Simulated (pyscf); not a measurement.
Thermochemistry of product channels of H₃C–AlH₂ (SMILES [CH3][AlH2]) + CH₃• (SMILES [CH3]) on the doublet surface, in eV, from ωB97M-D3(BJ)/def2-TZVP energies (ideal gas, 1 atm, RRHO with modes under 100 cm⁻¹ raised to 100, one conformer, R ln 2 for rigid chiral ones). PySCF, gas phase, ωB97X-D3(BJ)/def2-SVP geometries.

```json
[
 {"products": "H₃C–CH₃ (SMILES CC) + AlH₂• (SMILES [AlH2])", "ΔE": "?", "ΔH(298 K)": "-0.29", "ΔG(298 K)": "-0.21", "ΔG(1200 K)": "+0.16"},
 {"products": "[H₃C–Al–CH₃]• (SMILES [CH3][Al][CH3]) + H₂ (SMILES [H][H])", "ΔE": "-0.70", "ΔH(298 K)": "-0.63", "ΔG(298 K)": "-0.55", "ΔG(1200 K)": "-0.37"},
 {"products": "[H₃C–AlH]• (SMILES [CH3][AlH]) + CH₄ (SMILES C)", "ΔE": "-0.98", "ΔH(298 K)": "-0.80", "ΔG(298 K)": "-0.77", "ΔG(1200 K)": "?"}
]
```

Complete the blanks.


- H₃C–CH₃ (SMILES CC) + AlH₂• (SMILES [AlH2]), ΔE: -0.45
- [H₃C–AlH]• (SMILES [CH3][AlH]) + CH₄ (SMILES C), ΔG(1200 K): -0.58

The channel to H₃C–CH₃ + AlH₂• turns unfavourable between 298 and 1200 K (ΔG from -0.21 eV to +0.16 eV).

These are energies of the channels, which say nothing of barriers.
